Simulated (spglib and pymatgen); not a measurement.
Space group Cmmm (No. 65); a = 5.954 Å, b = 8.173 Å, c = 2.852 Å, α = 90.00°, β = 90.00°, γ = 90.00°

```csv
atom,site,symmetry,x,y,z
Ni,4f,..2/m,0.2500,0.2500,0.5000
Ni,2a,mmm,0.0000,0.0000,0.0000
O,4h,2mm,0.2937,0.5000,0.5000
O,4i,m2m,0.0000,0.2277,0.0000
```

Q: What layers does a cut along (001) meet, and what is the surface unit cell?

A: Surface mesh 5.056 Å × 5.056 Å, angle 107.9°, area 24.33 Å². The stacking repeats (up to a lateral shift) every 2.852 Å. Layers (atoms within 0.1 Å grouped), per mesh:

| layer | height (Å) | atoms | gap to next (Å) |
|---|---|---|---|
| 1 | 0.00 | Ni O2 | 1.43 |
| 2 | 1.43 | Ni2 O2 | 1.43 |

Coordinates from mp-656887 of the Materials Project (computed, not measured). Analysis: spglib and pymatgen, 0.01 Å.
